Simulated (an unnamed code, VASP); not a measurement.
**TaAl2TeSe3 (1T-TaSeTe under Al2Se2, AA') in two plane-wave programs**

Aim: how closely do two programs agree when they are given the same cell, functional and k mesh? The structure shown is the end of the unnamed-code relaxation below.

Main program and level: unnamed code; plane waves, with VASP 6.6.1 beside it; PBE with D4.

### 1. The starting structure

The cell holds 7 atoms: 1 Te, 1 Ta, 3 Se and 2 Al. Cell: a = 3.651 Å, b = 3.651 Å, c = 53.401 Å, α = 90.0°, β = 90.0°, γ = 120.0°. Vacuum lies along c.

### 2. The unnamed code: relaxation, PBE with D4

The unnamed code runs on its default PAW (the set named soft_2) files.

This run makes the geometry at which the two programs are then compared.

File input.yaml:

```yaml
crystal:
  lattice:
    - [3.8170225, 0.0, 0.0]
    - [-1.90851125, 3.3056384518, 0.0]
    - [0.0, 0.0, 53.4010131137]
  atoms:
    - { symbol: Te, position: [0.6666666667, 0.3333333333, 0.3951235898] }
    - { symbol: Ta, position: [0.0, 0.0, 0.4311504448], spin: 1.0 }
    - { symbol: Se, position: [0.3333333333, 0.6666666667, 0.4618001968] }
    - { symbol: Se, position: [0.0, 0.0, 0.5198515298] }
    - { symbol: Al, position: [0.3333333333, 0.6666666667, 0.5397052239] }
    - { symbol: Al, position: [0.3333333333, 0.6666666667, 0.5850227162] }
    - { symbol: Se, position: [0.0, 0.0, 0.6048764102] }
  periodic: [true, true, false]
magnetization:
  spin_polarized: true
kpoints:
  mp_grid: { grid: [12, 12, 1] }
hamiltonian:
  xc: pbe
  dispersion: d4
scf:
  occupations: { method: fermi_dirac, width: 0.05 }
  convergence: { dr2_threshold: 1.0e-09 }
relax:
  f_tol: 0.004
  max_steps: 90
  cell: {}
output:
  write_potential: true
  write_density: true
  volumetric_format: npy
```

Launch:

```sh
> dft run input.yaml --threads 4 --pin off --max-ram 6144MiB --backend cpu --events-out ev --progress --plain --runs-dir out
```

Numbers of over 12 decimals in the logs are rounded to 6 here.

The program printed:

```text
Warning: relax.cell: scf.convergence.dr2_threshold = 1e-9 eV is looser than the 1.55734492062e-10 eV advised for a relaxation that steers and ends on the stress (1e-10 eV for each atom of the cell: 7, times the square of relax.cell.stress_2d_tol = 0.05 N/m over 21.2 Å (the atoms' height at the walk's start and 5 Å past either face), 2.358e-2 GPa, over a crystal's default 0.05). What an SCF threshold leaves in a stress goes as its square root, and in the free energy as the threshold itself, and one threshold admits the most on a small cell: [figures from the program's tests cut] Set scf.convergence.dr2_threshold to 1.55734492062e-10 eV or tighter. [rest of the remark cut]
Engine: dft, x86_64-unknown-linux-gnu
Pseudopotentials: kind: paw
Pseudopotential: Te, paw, valence charge 16, recommended cutoff 420 eV (normal), Te.paw
Pseudopotential: Ta, paw, valence charge 13, recommended cutoff 420 eV (normal), Ta.paw
Pseudopotential: Se, paw, valence charge 16, recommended cutoff 420 eV (normal), Se.paw
Pseudopotential: Al, paw, valence charge 3, recommended cutoff 420 eV (normal), Al.paw
Functional definition: PBE
  parameter kappa = 0.804
  parameter beta = 0.066725
  exchange = pbe_x(kappa = kappa, mu = beta*pi^2/3)
  correlation = pbe_c(beta = beta)
Crystal: 7 atoms, lattice volume = 673.798 Å³
Basis set: ecut = 420 eV, 13139 PW (Γ), exchange–correlation on 54×54×720 points (8 copies of the dense FFT grid, shifted against one another)
Bands: 51, of which v1, the nominal top of the filled ones, is band 42 counted from 1 (41 counted from 0)
Symmetry: 6 space group operations
Space group: P3m1 (ITA 156), of the structure as read, at distance tolerance 8.8e-5 Å
Magnetic group: BNS 156.49 (UNI 1279), of the structure as read, at distance tolerance 8.8e-5 Å
k-points: 19 of 144 (time reversal used)
Non-local potential: Te, projectors of the file, l = 0: 2, l = 1: 2, l = 2: 2, l = 3: 2
Non-local potential: Ta, projectors of the file, l = 0: 3, l = 1: 2, l = 2: 2, l = 3: 1
Non-local potential: Se, projectors of the file, l = 0: 2, l = 1: 2, l = 2: 3, l = 3: 1
Non-local potential: Al, projectors of the file, l = 0: 2, l = 1: 2, l = 2: 1
PAW form: soft (Blöchl's): semilocal exchange-correlation on the pseudo side does not see the compensation charge
PAW one-centre angular grid: Te, 590 points (default); XC on 64 Gauss nodes
PAW one-centre angular grid: Ta, 590 points (default); XC on 64 Gauss nodes
PAW one-centre angular grid: Se, 590 points (default); XC on 64 Gauss nodes
PAW one-centre angular grid: Al, 110 points (default); XC on 64 Gauss nodes
Starting moments: Σ|m| = 1 μB on 1 of 7 sites
Initial wavefunctions: pseudopotential atomic-orbital guess
Functional: x = pbe(κ = 0.804, μ = 0.219515), c = pbe(β = 0.066725)
SCF iter   1: F=—  HF=-34400.979625 eV  |F-HF|=—  |Δ(HF+E_count)|=         —  Δρ=9.34e-3 (↑9.34e-3 ↓8.47e-3)  dr2=2.85e0  dr2_m=2.44e-2  M=0.584 μB ∫|m|=0.784 μB  β_m=0.30  ethr=3.10e-3  ⟨swp⟩=16.1  Hψ=11055  notcnv=0  defer=9
Mixer restart at iter 1: flushing history
preconditioner: auto → LDOS  [metal: Δε(μ)=0.027 eV  Ē_g=8.393 eV  σ=0.050 eV  W_gap=0.14  n_scr=62 (ndim 8)  ℏωp=8.5 eV  f_vac=0.714  D(μ)=2.13/eV (n_scr^D=12)]
spin=Collinear: LDOS preconditioning applied to the charge; magnetization (m = ρ↑ − ρ↓) channel mixes plain (no charge-response kernel on spin).
SCF iter   2: F=—  HF=-34400.529625 eV  |F-HF|=—  |Δ(HF+E_count)|=   4.50e-1  Δρ=6.20e-3 (↑6.20e-3 ↓5.55e-3)  dr2=1.09e0  dr2_m=1.38e-2  M=0.545 μB ∫|m|=0.755 μB  β_m=0.51  ethr=3.10e-3  ⟨swp⟩=2.4  Hψ=2944  notcnv=0  defer=66
SCF iter   3: F=—  HF=-34400.359892 eV  |F-HF|=—  |Δ(HF+E_count)|=   1.70e-1  Δρ=1.78e-3 (↑1.78e-3 ↓1.54e-3)  dr2=1.65e-1  dr2_m=2.96e-3  M=0.440 μB ∫|m|=0.645 μB  β_m=0.49  ethr=1.31e-3  ⟨swp⟩=3.7  Hψ=3331  notcnv=0  defer=72
SCF iter   4: F=—  HF=-34400.373009 eV  |F-HF|=—  |Δ(HF+E_count)|=         —  Δρ=1.79e-3 (↑1.79e-3 ↓1.40e-3)  dr2=9.66e-2  dr2_m=1.10e-2  M=0.269 μB ∫|m|=0.428 μB  β_m=0.49  ethr=1.98e-4  ⟨swp⟩=4.3  Hψ=3898  notcnv=0  defer=82
SCF iter   5: F=—  HF=-34400.368566 eV  |F-HF|=—  |Δ(HF+E_count)|=   4.44e-3  Δρ=9.48e-4 (↑9.48e-4 ↓9.35e-4)  dr2=4.42e-2  dr2_m=4.35e-3  M=0.222 μB ∫|m|=0.357 μB  β_m=0.43  ethr=1.16e-4  ⟨swp⟩=4.2  Hψ=3392  notcnv=0  defer=82
[...]
SCF 8 converged in 7 iterations: F = -34400.959253 eV  dr2 = 6.37e-10
relax step   8: F+E_penalty+E_count = -34400.95925261 eV  Δ(F+E_penalty+E_count) = +1.747e-3 eV  max|allowed force component| = 2.607e-3 eV/Å  Δτ_max = 0.0000 Å  P = -0.015 N/m  Ω = 616.367 Å³  fix = [c, alpha, beta]  reactions: c -0.000 N/m  stress off target by 1.47e-2 N/m on what of the cell is left free  SCF on the basis re-selected at this cell (its energy is not comparable with the rows above)  (7 SCF iters)
basis re-selected at this cell: Δ(F+E_penalty+E_count) = +1.747e-3 eV, ΔP = -0.018 N/m vs the last step (what re-selecting the basis moved, of the pressure what is left beyond the Pulay correction that the steps carried, after the strain that the cell walked since its last selection, with what the two solves' SCF thresholds leave and, on support functions, any second-order correction that the steps lacked; it is no measure of the basis error at this ecutwfc). The dense FFT grid was sized anew with the basis: this SCF ran on 25×25×360 points, the steps before it on 27×27×360, so part of this shift can come from that change (see relax.cell in the input reference). [rest of the remark cut]
WARN: The output density's exchange-correlation potential varies sharply where the density is thin. Do not read a vacuum level from v_tot or v_xc, or from such a field of the output density. On a cell that repeats whose density bears no net charge and no dipole along the vacuum's axis use v_es (v_loc + v_h of the components); under efield.dipole_correction with no amplitude use v_es + v_field, which holds any externa [...]
SCF converged after 7 iterations
Magnetization: -0.0000 μB (41.5000 up, 41.5000 down)
Absolute magnetization: 0.0000 μB (∫|ρ↑−ρ↓|, with the PAW one-centre terms)
Spin contamination: 0.0000 ħ² per cell (⟨S²⟩ above its minimum at these occupations)
Per-site moments (μB) at R_I (Å): [(7.740455834914984e-7, 1.159352), (-5.374183005356786e-6, 1.078174), (1.9055943959949406e-7, 1.078174), (-1.2835236862974001e-8, 1.002616), (5.821729013109118e-10, 1.002616), (-2.133951693712676e-9, 1.002883), (5.120461624322314e-9, 1.002883)]
Free energy (F): -34400.959253 eV
Harris-Foulkes:  -34400.959253 eV  (|F-HF|=2.62e-10)
Internal energy: -34400.942490 eV  (E = F + TS)
E sigma→0 (E₀):  -34400.950871 eV
Entropy (-TS):   -0.016763 eV (-2.395 meV/atom)
Fermi energy:    -4.415181 eV
--- Per-component energies (eV) ---
  E_band       = -2723.748985
  E_kinetic    = 948.231252
  E_local      = -476804.599535  (includes V_loc(G=0)·N_el)
  E_nonlocal   = -2062.953733
  E_hartree    = 237849.356672
  E_xc         = -735.082349
  E_vxc        = -660.861801  (∫ρ·V_xc dr)
  E_paw        = -19726.996264  (= ΣΔE_a)
  E_vpaw       = 157.726940  (= ΣTr[D̂ρ^β])
  E_aug_tail   = -0.001803  (compensation charges beyond the density's cutoff)
  E_ewald      = 226133.240324
  E_disp       = -2.137054  (pairwise vdW)
  E_smearing   = -0.016763  (= −TS)
  E_closure    = 0.000000  (closes the sum)
  Σ components = -34400.959253   (vs F -34400.959253, Δ=0.00e0)
--- Forces (eV/Å), atoms counted from 1 ---
  atom   1  Te     0.00000000    -0.00000000    -0.00026302
  atom   2  Ta     0.00000000     0.00000000     0.00260731
  atom   3  Se     0.00000000     0.00000000     0.00007727
  atom   4  Se     0.00000000     0.00000000    -0.00047774
  atom   5  Al     0.00000000    -0.00000000    -0.00054125
  atom   6  Al     0.00000000    -0.00000000    -0.00087184
  atom   7  Se     0.00000000     0.00000000    -0.00053002
  max |Σ_I F_I| component: 7.18e-7 eV/Å
--- 2D stress c σ (N/m, compression-positive) ---
       -0.014721       0.000000       0.000000
        0.000000      -0.014721       0.000000
        0.000000       0.000000      -0.000000
  P = ½ c Tr σ = -0.0147 N/m
--- Band table (eV; the first three rows and the last of 38) ---
  k-point 0 ↑: bands = [... 38 lower, -5.8382, -4.3965, -4.3965, -4.1425, -4.1425, -4.1053, -2.1577, -1.5521, ... 5 higher]
  k-point 1 ↑: bands = [... 38 lower, -5.7738, -5.2670, -4.8840, -4.3038, -3.6611, -3.5644, -1.7639, -1.1634, ... 5 higher]
  k-point 2 ↑: bands = [... 38 lower, -6.2304, -5.7198, -5.3688, -4.5285, -3.2739, -3.2129, -1.7565, -1.6273, ... 5 higher]
  k-point 18 ↓: bands = [... 38 lower, -7.3870, -7.1266, -6.6138, -3.7826, -3.4402, -3.2555, -3.1758, -1.5794, ... 5 higher]
  the weakly bound empty levels are not read free of the cell's end (no_gap_told)
--- Relaxed structure (7 steps of the walk, 7 accepted, 1 SCFs on fresh bases) ---
  F+E_penalty+E_count = -34400.95925261 eV   max|allowed force component| = 2.607e-3 eV/Å   (the final SCF, on the basis selected at the relaxed cell)
  cell:  # Å, volume = 616.3668 Å³
    - [3.650729, -6.154104911212719e-18, 0]
    - [-1.825364, 3.161624, 0]
    - [0, 0, 53.4010131137]
  atoms:
    - { symbol: Te, position: [0.666667, 0.333333, 0.394595] }
    - { symbol: Ta, position: [3.26213783212434e-17, 2.832201593401847e-17, 0.429411] }
    - { symbol: Se, position: [0.333333, 0.666667, 0.458355] }
    - { symbol: Se, position: [3.313792763813447e-17, 2.832201593401848e-17, 0.517114] }
    - { symbol: Al, position: [0.333333, 0.666667, 0.539781] }
    - { symbol: Al, position: [0.333333, 0.666667, 0.587791] }
    - { symbol: Se, position: [2.881816935405633e-17, 2.832201593401847e-17, 0.610482] }
```

It took 3.9 min on 4 threads of Intel Xeon Platinum 8488C (Sapphire Rapids), shared host; peak memory 1.8 GiB.

(Part 1 of 2 ends here.)

[Lines on the potential files, build, host, timing and source positions are cut from VASP's logs without a mark.]

[Logs are printed without paths, hosts, clocks, repeated set-up lines and the standing remarks that a program may print on its own settings, such as how far it seeks lower states.]

[Hosts, paths, dates, database ids (printed as entryN), source tags and the programs' standing remarks are cut or masked in the printed files.]

[VASP runs that did not converge can be left out without a line of their own.]
